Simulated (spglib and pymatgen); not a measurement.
```
CELL_PARAMETERS angstrom
      4.02833     0.00000     0.00000
      0.00000     4.02833     0.00000
      0.00000     0.00000     4.02833
ATOMIC_POSITIONS crystal
  Li 0.00000 0.00000 0.00000
  Au 0.50000 0.50000 0.00000
  Au 0.00000 0.50000 0.50000
  Au 0.50000 0.00000 0.50000
```

Give the reciprocal lattice vectors (with 2π) and the volume of the Brillouin zone.

rows in 1/Å:
```
1.5597  0.0000  0.0000
0.0000  1.5597  0.0000
0.0000  0.0000  1.5597
```

Zone volume 3.795 Å⁻³.

Reduce the Γ-centred 6×6×6 Monkhorst–Pack mesh by symmetry and time reversal: how many points are left?

20 of 216.

The structure is the DFT-relaxed one (GGA, GGA+U or r2SCAN) of Materials Project entry mp-11248. Worked out with spglib and pymatgen to 0.01 Å.
